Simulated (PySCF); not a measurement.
Gas-phase reaction: Ga2H6 + 2 N → 2 GaNH2 + 2 H

Method: PySCF energies plus ideal-gas RRHO corrections (1 bar). † marks an energy on the PBE0/def2-TZVP geometry and frequencies; other levels use their own. MP2 freezes the core. 6-31G* has spherical d functions here. Open shells (unrestricted): N (multiplicity 4), H (multiplicity 2); the rest are closed-shell singlets. B3LYP is the form with VWN-RPA correlation. Ga: all electrons, no relativistic terms. Ga2H6, GaNH2: computed as isolated molecules; such fragments, hydroxides, amides, oligomers or adducts are transient or little studied in the gas. MP2 isn't extrapolated to the basis-set limit.

```json
[
 {"level": "B3LYP/6-31G*", "ΔH°(298 K), kJ": "-494"},
 {"level": "BLYP/def2-TZVP†", "ΔH°(298 K), kJ": "-591"},
 {"level": "MP2/def2-SVP†", "ΔH°(298 K), kJ": "-423"},
 {"level": "PBE0/def2-QZVP†", "ΔH°(298 K), kJ": "…"},
 {"level": "PBE0/def2-SVP†", "ΔH°(298 K), kJ": "…"}
]
```

Question: Fill in the missing entries.

Answer: 
- PBE0/def2-QZVP†, ΔH°(298 K), kJ: -514
- PBE0/def2-SVP†, ΔH°(298 K), kJ: -489
